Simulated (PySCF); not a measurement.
BeF, SMILES [Be+][F], charge +1.

Coordinates come from a PBE0-D3(BJ)/def2-TZVPD optimisation. The spin state was assumed, not searched.

Method: IEF-PCM-B3LYP/def2-TZVPD run with PySCF 2.14.0.

The values are the electrostatic part of the solvation free energy, E(continuum) − E(gas) at the gas-phase geometry, in a cavity of scaled van der Waals radii (PySCF's table); cavitation and dispersion terms are not included. A continuum can't describe solvent molecules that bind to the metal. In vacuum the orbital gap is 7.36 eV.

```tsv
solvent	ε	ΔG(elec) (kcal/mol)	gap (eV)
water	78.36	-105.2	9.36
toluene	2.37	-59.2	8.34
diethylether	4.24	(withheld)	(withheld)
```

Task: What belongs in the gaps? (Estimate from the structure and the level; the computed values follow.)

Result: 
- diethylether, ΔG(elec) (kcal/mol): -79.6
- diethylether, gap (eV): 8.76
